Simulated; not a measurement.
# Competing hops of O vacancy in YOF (R-3m), charge state +2

Defect: O vacancy in YOF (R-3m), charge state +2. These are PBE, PAW (plane waves to 420 eV) values and carry that method's errors.

72-site cell at the relaxed PBE lattice, the Γ point alone, smearing 0.01 eV, spin-restricted, no finite-size correction. Static, classical nuclei. The charge state is imposed; whether it is stable for some Fermi level was not computed. Forms of the defect that were not tried may lie lower.

Barriers: single points on a 2×2×2 k-point mesh shifted by half a step along c at the bands' geometries.

```tsv
Route	Start site over the lowest site run (eV)	Hop (Å)	Forward barrier (eV)	Backward barrier (eV)	Neighbours at the start	Neighbours at the saddle	Saddle order	Forward, on the band's own sampling (eV)
a nearby O atom hops onto the vacant site	0.00	2.33	0.67	0.67	2 F at 2.78, F at 2.79; 2 O at 2.80; Y at 2.22, Y at 2.24, 2 Y at 2.42 Å	2 Y at 2.06 Å	not checked, on a symmetry element	0.64
```

Paths come from nudged elastic bands with a climbing image.  A band can be held on a symmetry element, so unchecked saddle points there may be too high.
